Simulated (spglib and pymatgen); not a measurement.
Simulated powder pattern, Cu Kα, λ = 1.54184 Å (kinematic, ideal powder, no thermal factors, no anomalous dispersion; the 14 strongest lines at most, above 1 %, up to 2θ = 90°):

| 2θ (°) | I/Imax (%) |
|---|---|
| 10.08 | 49 |
| 10.45 | 47 |
| 10.72 | 92 |
| 11.51 | 100 |
| 14.54 | 38 |
| 18.31 | 34 |
| 24.05 | 33 |
| 31.56 | 36 |
| 32.92 | 66 |
| 37.27 | 33 |
| 38.11 | 21 |
| 41.89 | 32 |
| 46.79 | 25 |
| 51.51 | 30 |

To which candidate does the pattern belong?
A) Rb2(NbBr3)3, C2/m (No. 12), a = 11.0397 Å, b = 17.7734 Å, c = 10.3387 Å, α = γ = 90.00°, β = 116.14°
B) Rb2(NbCl3)3, C2/m (No. 12), a = 10.5537 Å, b = 16.9265 Å, c = 9.8045 Å, α = γ = 90.00°, β = 116.45°
C) RbCuCl3, C2/c (No. 15), a = 12.2140 Å, b = 6.9929 Å, c = 12.5654 Å, α = γ = 90.00°, β = 90.62°
D) RbHg5Cl11, C2/m (No. 12), a = 11.7961 Å, b = 14.3082 Å, c = 6.6215 Å, α = γ = 90.00°, β = 118.51°

B, Rb2(NbCl3)3, C2/m (No. 12), a = 10.5537 Å, b = 16.9265 Å, c = 9.8045 Å, α = γ = 90.00°, β = 116.45°

Other candidates: RbCuCl3, DFT-relaxed, Materials Project mp-568857; Rb2(NbBr3)3, DFT-relaxed, Materials Project mp-1209652; RbHg5Cl11, DFT-relaxed, Materials Project mp-1209214.

The structure is the DFT-relaxed one (GGA, GGA+U or r2SCAN) of Materials Project entry mp-22976. Worked out with spglib and pymatgen to 0.01 Å.
